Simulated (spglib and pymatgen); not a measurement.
# Sr(CuSn)2: a form to analyse

Sr(CuSn)2: monoclinic, a = 11.3039 Å, b = 4.3119 Å, c = 4.8225 Å, α = 90.00°, β = 108.11°, γ = 90.00°.

**Question.** Give the spacings of the planes (112) and (310) and the angle between them.

**Answer.** d(112) = 1.896 Å, d(310) = 2.755 Å, angle between normals 52.1°; both lie in the zone [-1 3 -1].

**Question.** Compute d for (1 -2 3) and (2 0 -1) and their interplanar angle.

**Answer.** d(1 -2 3) = 1.204 Å, d(2 0 -1) = 4.188 Å, angle between normals 118.3°; both lie in the zone [274].

**Question.** Compute d for (1 2 -2) and (2 -1 3) and their interplanar angle.

**Answer.** d(1 2 -2) = 1.603 Å, d(2 -1 3) = 1.299 Å, angle between normals 142.8°; both lie in the zone [4 -7 -5].

The structure is the DFT-relaxed one (GGA, GGA+U or r2SCAN) of Materials Project entry mp-1068891. Worked out with spglib and pymatgen to 0.01 Å.
